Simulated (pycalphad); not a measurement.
CALPHAD calculation (pycalphad, COST 507 light-alloy database (1999)), 1 atm. These are 1990s assessments: newer ones move some temperatures and phases. Diffusion is slow at the low end, where real alloys seldom reach equilibrium.

Problem. How does the equilibrium phase assembly of Al-9.32W (at.%) change on cooling from 1577 °C to 227 °C?

Solution. 
```
T (°C)    phases above   phases below
-------  -------------  -------------
1309.9          liquid  AL4W + liquid
877 ± 1  AL4W + liquid  AL5W + liquid
696.3    AL5W + liquid   AL12W + AL5W
```
Changes were sought between steps of 25 K, so a narrower field can be missed.

Database names, with the compositions (at.%) that they take in these runs: AL4W: Al 80 W 20; AL5W: Al 83 W 17; AL12W: Al 92 W 8.
